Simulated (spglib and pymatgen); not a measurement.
```
Ti2AlGe3
1.0
    3.67442     0.00000     0.00000
    0.00000     1.83700     7.02927
    0.00000    -1.83700     7.02927
Ti Al Ge
2 1 3
Direct
  0.00000   0.90139   0.90139
  0.50000   0.09901   0.09901
  0.50000   0.75126   0.75126
  0.00000   0.24856   0.24856
  0.00000   0.56643   0.56643
  0.50000   0.43334   0.43334
```

Compute the reciprocal basis b1, b2, b3 (a_i·b_j = 2π δ_ij).

rows in 1/Å:
```
 1.7100   0.0000   0.0000
 0.0000   1.7102   0.4469
 0.0000  -1.7102   0.4469
```

Zone volume 2.614 Å⁻³.

Reduce the Γ-centred 12×12×12 Monkhorst–Pack mesh by symmetry and time reversal: how many points are left?

301 of 1728.

Coordinates from mp-1217076 of the Materials Project (computed, not measured). (spglib and pymatgen; tolerance 0.01 Å.)
